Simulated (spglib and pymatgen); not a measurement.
Yb₂MgSe₄ structure problem

A powder of Yb2MgSe4 is cubic.

Simulated powder pattern, Cu Kα1, λ = 1.54056 Å (kinematic, ideal powder, no thermal factors, no anomalous dispersion; the 18 strongest lines at most, above 1 %, up to 2θ = 90°):

```
2θ (°)  I/Imax (%)
------  ----------
13.03           59
25.10           56
30.39          100
33.19           16
39.81           25
43.51           88
45.62           17
50.90          8.6
54.00           27
55.80          9.8
60.44           15
63.23           14
69.15          8.4
71.76           34
73.31          6.1
77.38          5.9
79.89           30
85.35          6.8
```

### Question
Index the lines and give the lattice centring and cell parameters.

### Answer
With 1/d² = (h² + k² + l²)/a², the values of sin²θ stand in the ratios 3 : 11 : 16 : 19 : 27 : 32 : 35 : 43 : 48 : 51 : 59 : 64 : 75 : 80 : 83 : 91 : 96 : 107. Centring F, a = b = c = 11.7551 Å, α = β = γ = 90.00°. Lines: 13.03° (111), 25.10° (311), 30.39° (400), 33.19° (331), 39.81° (511)+(333), 43.51° (440), 45.62° (531), 50.90° (533), 54.00° (444), 55.80° (551)+(711), 60.44° (731)+(553), 63.23° (800), 69.15° (751)+(555), 71.76° (840), 73.31° (753)+(911), 77.38° (931), 79.89° (844), 85.35° (951)+(773). The structure behind the pattern has space group Fd-3m, origin choice 1 (No. 227); the lines alone need not fix it.

Coordinates from mp-15804 of the Materials Project (computed, not measured). By spglib and pymatgen, symprec 0.01 Å.
